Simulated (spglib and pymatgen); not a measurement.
Space group Pm-3m (No. 221); a = b = c = 4.989 Å, α = β = γ = 90.00°

```csv
atom,site,symmetry,x,y,z
Nd,3c,4/mm.m,0.0000,0.5000,0.5000
Tl,1a,m-3m,0.0000,0.0000,0.0000
```

Problem. Do the factor-group analysis of the Γ-point phonons.

Solution. Point group m-3m, 4 atoms in the primitive cell, 12 modes. Γ = 3T1u + T2u. Acoustic: T1u. IR active: 2T1u. Raman active: none. Silent: T2u. (Labels as in phonopy's character tables, standard setting.)

The structure is the DFT-relaxed one (GGA, GGA+U or r2SCAN) of Materials Project entry mp-1533. Worked out with spglib and pymatgen to 0.01 Å.
